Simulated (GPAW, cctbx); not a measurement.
# What do these deviations say about the bonding?

(NaBr)1(SrS)1, P4/mmm (no. 123), a = 4.2460 Å, b = 4.2460 Å, c = 6.1997 Å, α = 90.00°, β = 90.00°, γ = 90.00°.

```
atom  mult.    x    y    z
 Sr1      1  1/2  1/2  1/2
 Br1      1  1/2  1/2    0
  S1      1    0    0  1/2
 Na1      1    0    0    0
```

The cell is a (NaBr)1(SrS)1 superlattice along [001] of the rock-salt type, started at the mean lattice constant and relaxed freely, with no substrate.

Absolute values of the static structure factors of the conventional cell from DFT (PBE, GPAW) against free spherical atoms, in electrons:

| hkl | d (Å) | free atoms | crystal |
| --- | --- | --- | --- |
| 001 | 6.200 | 6.87 | 7.21 |
| 100 | 4.246 | 42.20 | 42.09 |
| 101 | 3.503 | 1.64 | 2.03 |
| 002 | 3.100 | 82.34 | 82.81 |
| 110 | 3.002 | 81.63 | 82.00 |
| 111 | 2.702 | 5.21 | 5.29 |
| 102 | 2.504 | 38.33 | 38.38 |
| 112 | 2.157 | 73.21 | 73.15 |
| 200 | 2.123 | 72.77 | 72.67 |
| 003 | 2.067 | 4.63 | 4.71 |

**Question.** Which way does charge move, and which reflections show it best?

Project each element's phase sum on the total phase. |F| rises if density moves to atoms that scatter in phase and falls if it moves to atoms that scatter against it; the rule is for low angles, since changes of shape take over beyond. Where all elements are in phase the terms compete, and the compactness of the donor's and the acceptor's density matters too.

| hkl | Sr in phase | Br in phase | S in phase | Na in phase | change (e) | (%) |
| --- | --- | --- | --- | --- | --- | --- |
| 001 | +1.0 | -1.0 | +1.0 | -1.0 | +0.34 | +5.0 |
| 100 | +1.0 | +1.0 | -1.0 | -1.0 | -0.12 | -0.3 |
| 101 | -1.0 | +1.0 | +1.0 | -1.0 | +0.39 | +23.8 |
| 002 | +1.0 | +1.0 | +1.0 | +1.0 | +0.47 | +0.6 |
| 110 | +1.0 | +1.0 | +1.0 | +1.0 | +0.37 | +0.5 |
| 111 | +1.0 | -1.0 | +1.0 | -1.0 | +0.08 | +1.5 |
| 102 | +1.0 | +1.0 | -1.0 | -1.0 | +0.05 | +0.1 |
| 112 | +1.0 | +1.0 | +1.0 | +1.0 | -0.06 | -0.1 |

Low-angle reflections that set elements apart and change by more than 0.05 e: 001, 100, 101 and 111 (102 hardly moves and tells little). The signs fit a gain of density on Br and S and a loss on Sr and Na. The best witness is 101, +23.8 %, where S enters with +1.0. The real-space density agrees: Voronoi charges Sr +0.26, Br -0.10, S -0.46, Na +0.30 e. The shortest bond, Sr–S, has Δρ = +0.03 e/Å³ at its midpoint, low for a shared bond; with the charge transfer this is a polar contact.

What the underlying runs cost (NaSrSBr), on shared hosts:

| program | run | level | atoms | k-mesh | cutoff | hardware | wall time |
| --- | --- | --- | --- | --- | --- | --- | --- |
| GPAW | relaxation | PBE | 4 | 5×5×4 | 570 eV | 4 MPI ranks of Arm Neoverse V1 | 22 s |
| GPAW | SCF and density | PBE | 4 | 6×6×4 | 450 eV | 4 MPI ranks of Arm Neoverse V1 | 9.2 s |
| cctbx | structure factors | – | – | – | – | 1 thread of Arm Neoverse V1 | 0.71 s |

Each time is that of one step. Some steps read the files of earlier runs, which need not all be listed here.

[Outputs are excerpts: Python notices, other lines and further rows are left out; steps that failed or that the build refused (PBEsol, TPSS) are not shown.]

[Logs are printed without paths, hosts, clocks, repeated set-up lines and the standing remarks that a program may print on its own settings, such as how far it seeks lower states.]
